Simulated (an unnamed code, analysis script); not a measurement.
## NaFeAs: non-collinear orders: cost of one run

unnamed code; unnamed-code DFT on spinors from a typed pattern of moment directions; PBE, PAW default. The cell holds 12 atoms.

Input file input.yaml:

```yaml
crystal:
  lattice:
    - [-3.87676772, -3.87676772, 0.0]
    - [3.87676772, -3.87676772, 0.0]
    - [0.0, 0.0, 7.32216623]
  atoms:
    - { symbol: Na, position: [0.25, 0.25, 0.3571843] }
    - { symbol: Na, position: [0.75, 0.75, 0.3571843] }
    - { symbol: Na, position: [0.25, 0.75, 0.6428157] }
[... 3 atom lines left out ...]
    - { symbol: Fe, position: [0.0, 0.5, 0.0], spin: 2.28, spin_axis: [-0.677867, 0.735166, 0.00517] }
    - { symbol: Fe, position: [0.5, 0.0, 0.0], spin: 2.28, spin_axis: [-0.266308, 0.431111, 0.862104] }
    - { symbol: As, position: [0.25, 0.75, 0.21371917] }
    - { symbol: As, position: [0.75, 0.25, 0.21371917] }
    - { symbol: As, position: [0.25, 0.25, 0.78628083] }
    - { symbol: As, position: [0.75, 0.75, 0.78628083] }
kpoints:
  mp_grid: { grid: [6, 6, 5] }
hamiltonian:
  xc: pbe
scf:
  occupations: { method: fermi_dirac, width: 0.05 }
  max_iter: 120
  convergence: { dr2_threshold: 1.0e-08 }
  lower_state_search: "off"
basis:
  ecutwfc: 420.0
magnetization:
  noncollinear: true
```

Started as:

```sh
$ dft run input.yaml --threads 2 --pin off --max-ram 4096MiB --backend cpu --events-out ev --progress --plain --runs-dir out
```

For reference, a run of the same kind (12 atoms, 18 k-points, 103 bands, 4,261 plane waves and two spins; 17 SCF cycles) took 41 s and 0.94 GiB on the same hardware.

In doubt: warnings of the run leave room for a lower electronic state (in some of the runs), so energies may not be the lowest and differences between runs may mislead.

What time and memory should one allow on 2 threads of Arm Neoverse V2, shared host?

A cutoff of 420 eV is a sphere of radius 10.5 Å⁻¹, so a cell of 220 Å³ holds about V·G³/6π² = 4,301 plane waves. Symmetry cuts the 6×6×5 mesh from 180 to 56 points. The run has 56 k-points, 192 bands, 4,261 plane waves and two-component spinors. Taking the work of a cycle as k-points × spins × bands × plane waves, that is 5.8 times the reference, or 3.9 min at the reference's 17 cycles. The run needed 67 SCF cycles, which makes it about 15 min. One copy of the wavefunctions takes 1.4 GiB at 16 bytes a coefficient, against 0.24 GiB in the reference; grids, projectors and work arrays come on top. Measured: about 27 min, with a peak of 3.4 GiB. The run took longer than the estimate, which leaves out the steps that grow as the square of the band count.

[Logs and program files are shortened in this print: banners, set-up blocks, solver, clock and traceback lines can be left out without a mark of their own.]

[Logs are printed without paths, hosts, clocks, repeated set-up lines and the standing remarks that a program may print on its own settings, such as how far it seeks lower states.]

[Hosts, paths, dates, database ids (printed as entryN), source tags and the programs' standing remarks are cut or masked in the printed files.]
